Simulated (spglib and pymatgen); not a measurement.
The cell below is in an arbitrary setting: basis, origin, orientation and order of atoms are not standard.

```cif
data_C4Eu4O12
_chemical_formula_sum 'C4 Eu4 O12'
_space_group_name_H-M_alt 'P 1'
_space_group_IT_number 1
_cell_length_a 5.94351
_cell_length_b 11.49975
_cell_length_c 8.41489
_cell_angle_alpha 137.033
_cell_angle_beta 90.000
_cell_angle_gamma 58.880
loop_
_space_group_symop_operation_xyz
  'x, y, z'
loop_
_atom_site_label
_atom_site_type_symbol
_atom_site_fract_x
_atom_site_fract_y
_atom_site_fract_z
_atom_site_occupancy
C1 C 0.36783 0.59248 0.69034 1
C2 C 0.69507 0.09248 0.67258 1
C3 C 0.86783 0.59248 0.67258 1
C4 C 0.19507 0.09248 0.69034 1
Eu1 Eu 0.03758 0.09248 0.34753 1
Eu2 Eu 0.52532 0.59248 0.34753 1
Eu3 Eu 0.53758 0.09248 0.01539 1
Eu4 Eu 0.02532 0.59248 0.01539 1
O1 O 0.47568 0.31160 0.96892 1
O2 O 0.18424 0.09248 0.84362 1
O3 O 0.87866 0.59248 0.51930 1
O4 O 0.58722 0.37336 0.39400 1
O5 O 0.97568 0.31160 0.83224 1
O6 O 0.91392 0.87336 0.53068 1
O7 O 0.08722 0.37336 0.53068 1
O8 O 0.68424 0.09248 0.51930 1
O9 O 0.14898 0.81160 0.83224 1
O10 O 0.64898 0.81160 0.96892 1
O11 O 0.37866 0.59248 0.84362 1
O12 O 0.41392 0.87336 0.39400 1
```

### Question
Reduce this cell to its standard setting and name the space group.

### Answer
Orthorhombic, point group mmm, Pearson symbol oP20; the primitive cell holds 20 atoms. Sites, in one of the equivalent choices of origin:

Space group Pnma (No. 62); a = 5.944 Å, b = 5.110 Å, c = 8.415 Å, α = 90.00°, β = 90.00°, γ = 90.00°

| atom | site | symmetry | x | y | z |
|---|---|---|---|---|---|
| Eu | 4c | .m. | 0.2561 | 0.2500 | 0.0839 |
| C | 4c | .m. | 0.0864 | 0.7500 | 0.2411 |
| O | 8d | 1 | 0.0867 | 0.5309 | 0.3183 |
| O | 4c | .m. | 0.0972 | 0.7500 | 0.0878 |

Structure: Materials Project mp-554518, relaxed with DFT. Analysis: spglib and pymatgen, 0.01 Å.
